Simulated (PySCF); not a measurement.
PySCF input for Si(H)2(I)2 anion (H₂I₂Si), SMILES [SiH2](I)I (connectivity only; charge and spin as stated), charge -1, multiplicity 2, PBE0-D3(BJ)/def2-SVPD. The structure is a stationary point at PBE0-D3(BJ)/def2-SVPD. The spin state was assumed, not searched. The isomer is the one that the SMILES or the coordinates give; other isomers of the formula were not compared. The def2 effective core potentials stand for the cores of I; spin–orbit coupling is left out.

```python
import numpy as np
from pyscf import gto, scf, dft, df
from pyscf.hessian import thermo

mol = gto.M(
    atom='''
    Si    0.00000000    0.00000000    0.43837765
    I     2.66958169    0.00000000   -0.08330498
    I    -2.66958169    0.00000000   -0.08330498
    H     0.00000000   -1.19752765    1.34652059
    H     0.00000000    1.19752763    1.34652061
    ''',
    basis='def2-SVPD',
    ecp={'I': 'def2-svp'},
    charge=-1,
    spin=1,
    max_memory=1600,
    verbose=3,
)
mf = dft.UKS(mol, xc='pbe0').density_fit(auxbasis='def2-universal-jkfit')
mf.disp = 'd3bj'
mf.grids.level = 3
mf.conv_tol = 1e-11
mf.max_cycle = 100
mf.kernel()
fine, coarse = mf.grids, dft.Grids(mol).set(level=1).build(with_non0tab=True)
for _ in range(3):  # follow internal instabilities
    mf.grids = coarse
    mo, _, stable, _ = mf.stability(return_status=True, nroots=4)
    mf.grids = fine
    if stable:
        break
    mf.kernel(mf.make_rdm1(mo, mf.mo_occ))

# [left out here: the lines that compute and print the analytic Hessian (its translational invariance restored by hand, since the grid's response is missing), thermochemistry and intensities]
```

Output:

```

WARN: HOMO -0.860837299685413 >= LUMO -0.860837299685412

converged SCF energy = -886.035384685968  <S^2> = 0.75432228  2S+1 = 2.0043176
<class 'pyscf.df.df_jk.DFUKS'> wavefunction is stable in the internal stability analysis

WARN: DFTD3 does not support analytical Hessian, using finite difference


WARN: Mole.unit (angstrom) is changed to Bohr

Mode                                 0                   1                   2
Irrep
Freq [cm^-1]                       78.3190            139.1242            171.1968
Reduced mass [au]                  22.4538             16.5120              1.7922
Force const [Dyne/A]                0.0811              0.1883              0.0309
Char temp [K]                     112.6837            200.1688            246.3141
Normal mode                   x     y     z       x     y     z       x     y     z
       0  Si                -0.00  0.00 -0.11    0.00 -0.00  0.13    0.00 -0.12 -0.00
       1   I                 0.05 -0.00  0.01    0.04  0.00 -0.02   -0.00  0.01  0.00
       2   I                -0.05 -0.00  0.01   -0.04  0.00 -0.02   -0.00  0.01  0.00
       3   H                 0.00 -0.01 -0.12    0.00  0.00  0.14    0.00  0.23  0.47
       4   H                -0.00  0.01 -0.12    0.00 -0.00  0.14    0.00  0.23 -0.47
Mode                                 3                   4                   5
Irrep
Freq [cm^-1]                      231.0074            701.8596            752.9656
Reduced mass [au]                  14.9418              1.0096              1.0539
Force const [Dyne/A]                0.4698              0.2930              0.3520
Char temp [K]                     332.3683           1009.8197           1083.3498
Normal mode                   x     y     z       x     y     z       x     y     z
       0  Si                -0.17 -0.00  0.00   -0.00 -0.00 -0.00    0.04 -0.00  0.00
       1   I                 0.02  0.00 -0.00    0.00  0.00  0.00    0.00  0.00 -0.00
       2   I                 0.02  0.00  0.00   -0.00 -0.00  0.00    0.00  0.00  0.00
       3   H                -0.13  0.00  0.00   -0.70  0.00  0.00   -0.69 -0.00 -0.00
       4   H                -0.13  0.00 -0.00    0.70 -0.00  0.00   -0.69  0.00 -0.00
Mode                                 6                   7                   8
Irrep
Freq [cm^-1]                      875.1025           2144.8841           2173.3654
Reduced mass [au]                   1.0601              1.0315              1.0540
Force const [Dyne/A]                0.4783              2.7960              2.9332
Char temp [K]                    1259.0776           3086.0107           3126.9890
Normal mode                   x     y     z       x     y     z       x     y     z
       0  Si                -0.00 -0.00  0.04    0.00 -0.00 -0.03    0.00  0.04 -0.00
       1   I                -0.00  0.00 -0.00    0.00  0.00  0.00    0.00 -0.00  0.00
       2   I                 0.00  0.00 -0.00   -0.00  0.00  0.00   -0.00 -0.00  0.00
       3   H                 0.00 -0.41 -0.55   -0.00 -0.57  0.40   -0.00 -0.55  0.41
       4   H                 0.00  0.41 -0.55   -0.00  0.57  0.40   -0.00 -0.55 -0.41
temperature 298.1500 [K]
pressure 101325.00 [Pa]
Rotational constants [GHz] 37.23378 0.27895 0.27776
Symmetry number 2
Zero-point energy (ZPE) 0.01656 [Eh]   43471.245 [J/mol]
                           tot       elec      trans        rot        vib
Entropy [J/mol/K]       350.115      5.763    179.194    115.994     49.164
Cv [J/mol/K]             65.337      0.000     12.472     12.472     40.394
Cp [J/mol/K]             73.651      0.000     20.786     12.472     40.394
Internal energy [J/mol]                      3718.434   3718.434  50889.098
Internal energy [Eh]   -886.01317  -886.03538
Enthalpy [J/mol]                             6197.391   3718.434  50889.098
Enthalpy [Eh]          -886.01223
Gibbs free energy [J/mol]                  -47229.337 -30865.314  36230.929
Gibbs free energy [Eh] -886.05198
mode   freq/cm-1   IR/(km/mol)
   1       78.32         0.200
   2      139.12         0.040
   3      171.20         0.114
   4      231.01       262.654
   5      701.86         0.000
   6      752.97       357.605
   7      875.10        40.645
   8     2144.88        66.137
   9     2173.37       107.805
max |gradient| / (hartree/bohr): 7.183369479385295e-05
APT charges: [ 1.2431 -0.8649 -0.8649 -0.2566 -0.2566]
```

Self-consistency was reached.

Cost: about 3 core-minutes (a rough figure).
